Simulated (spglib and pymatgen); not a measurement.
Space group P6₃/mcm (No. 193); a = 9.8784 Å, b = 9.8784 Å, c = 16.6407 Å, α = 90.00°, β = 90.00°, γ = 120.00°

```csv
atom,site,symmetry,x,y,z
Ba,12k,..m,0.2602,0.2602,0.6032
Ba,4d,3.2,0.3333,0.6667,0.0000
Ba,4c,-6..,0.3333,0.6667,0.2500
Al,6g,m2m,0.2696,0.2696,0.2500
Ge,12k,..m,0.3939,0.3939,0.1174
Ge,2a,-62m,0.0000,0.0000,0.2500
```

Q: How many optical modes are there at Γ, of which symmetry, and which show in IR and Raman spectra?

A: Point group 6/mmm, 40 atoms in the primitive cell, 120 modes. Γ = 5A1g + 4A2g + 4B1g + 7B2g + 8E1g + 12E2g + 3A1u + 8A2u + 6B1u + 3B2u + 12E1u + 8E2u. Acoustic: A2u + E1u. IR active: 7A2u + 11E1u. Raman active: 5A1g + 8E1g + 12E2g. Silent: 4A2g + 4B1g + 7B2g + 3A1u + 6B1u + 3B2u + 8E2u. (Labels as in phonopy's character tables, standard setting.)

Structure: Materials Project mp-27568, relaxed with DFT. Worked out with spglib and pymatgen to 0.01 Å.
